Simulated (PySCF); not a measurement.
Gas-phase reaction: 4 BBr3 + O2 = 6 Br2 + 2 B2O

Energies from PySCF (xtb for GFN2), thermal terms from the rigid-rotor harmonic-oscillator model, ideal gas at 1 bar. † marks an energy on the PBE0/def2-TZVP geometry and frequencies; other levels use their own. MP2 freezes the core. 6-31G* has spherical d functions here. Open shells (unrestricted): O2 (multiplicity 3); the rest are closed-shell singlets. GFN2 has no spin-polarisation term. B3LYP is the form with VWN-RPA correlation. Br: all electrons, no relativistic terms. MP2 isn't extrapolated to the basis-set limit. Strong static correlation: B2O.

```csv
level,"ΔH°(298 K), kJ"
B3LYP/6-31G*,…
B3LYP/def2-TZVP†,1319
BLYP/def2-TZVP†,…
GFN2-xTB,842
M06-2X/def2-TZVP†,…
MP2/def2-SVP†,…
MP2/def2-TZVPP†,1603
PBE/def2-TZVP†,1468
```

Q: Complete the blanks.

A: 
- B3LYP/6-31G*, ΔH°(298 K), kJ: 1387
- BLYP/def2-TZVP†, ΔH°(298 K), kJ: 1266
- M06-2X/def2-TZVP†, ΔH°(298 K), kJ: 1369
- MP2/def2-SVP†, ΔH°(298 K), kJ: 1684
